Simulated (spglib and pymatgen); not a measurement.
**Sm3Sb4Pt7 structure problem**

Space group C2/m (No. 12); a = 16.5778 Å, b = 4.2734 Å, c = 10.4891 Å, α = γ = 90.00°, β = 129.02°

| atom | site | symmetry | x | y | z |
|---|---|---|---|---|---|
| Sm | 2b | 2/m | 0.0000 | 0.5000 | 0.0000 |
| Sm | 4i | m | 0.1714 | 0.0000 | 0.6850 |
| Sb | 4i | m | 0.3602 | 0.0000 | 0.5903 |
| Sb | 4i | m | 0.1712 | 0.0000 | 0.0245 |
| Pt | 4i | m | 0.1695 | 0.0000 | 0.2689 |
| Pt | 4i | m | 0.3771 | 0.0000 | 0.1554 |
| Pt | 2d | 2/m | 0.0000 | 0.5000 | 0.5000 |
| Pt | 4i | m | 0.0173 | 0.0000 | 0.3269 |

Which lines does a powder of this crystal give with Mo Kα radiation (λ = 0.71073 Å)?

Simulated powder pattern, Mo Kα, λ = 0.71073 Å (kinematic, ideal powder, no thermal factors, no anomalous dispersion; the 30 strongest lines at most, above 1 %, up to 2θ = 45°):

| 2θ (°) | d (Å) | I/Imax (%) | hkl |
|---|---|---|---|
| 5.02 | 8.117 | 11 | (-2 0 1) |
| 12.09 | 3.374 | 13 | (111) |
| 13.48 | 3.029 | 11 | (310) |
| 14.86 | 2.749 | 14 | (202) |
| 15.09 | 2.706 | 25 | (-6 0 3)+(-3 1 3) |
| 15.56 | 2.626 | 64 | (112) |
| 15.59 | 2.620 | 100 | (-5 1 2) |
| 16.35 | 2.499 | 10.0 | (311)+(-6 0 1) |
| 16.36 | 2.497 | 18 | (-1 1 3) |
| 16.40 | 2.492 | 21 | (-5 1 3) |
| 16.85 | 2.425 | 10 | (-6 0 4) |
| 18.54 | 2.206 | 22 | (510) |
| 18.56 | 2.203 | 44 | (-3 1 4) |
| 19.06 | 2.147 | 33 | (600) |
| 19.15 | 2.137 | 62 | (020) |
| 19.72 | 2.075 | 34 | (113) |
| 19.75 | 2.072 | 14 | (-4 0 5) |
| 19.78 | 2.069 | 10 | (-6 0 5) |
| 20.15 | 2.031 | 20 | (-7 1 2) |
| 27.14 | 1.514 | 25 | (620) |
| 27.65 | 1.487 | 11 | (-4 2 5)+(-8 0 7) |
| 27.66 | 1.487 | 11 | (-6 2 5)+(-8 2 3) |
| 28.93 | 1.423 | 13 | (314) |
| 30.36 | 1.357 | 11 | (910) |
| 31.49 | 1.310 | 11 | (132)+(-10 2 4) |
| 31.51 | 1.309 | 14 | (-5 3 2) |
| 31.91 | 1.293 | 18 | (-11 1 7)+(-1 3 3) |
| 33.14 | 1.246 | 11 | (-3 3 4)+(-10 2 6) |
| 33.83 | 1.221 | 12 | (133)+(-6 2 7) |
| 35.90 | 1.153 | 11 | (-12 2 4) |

The structure is the DFT-relaxed one (GGA, GGA+U or r2SCAN) of Materials Project entry mp-11185. (spglib and pymatgen; tolerance 0.01 Å.)
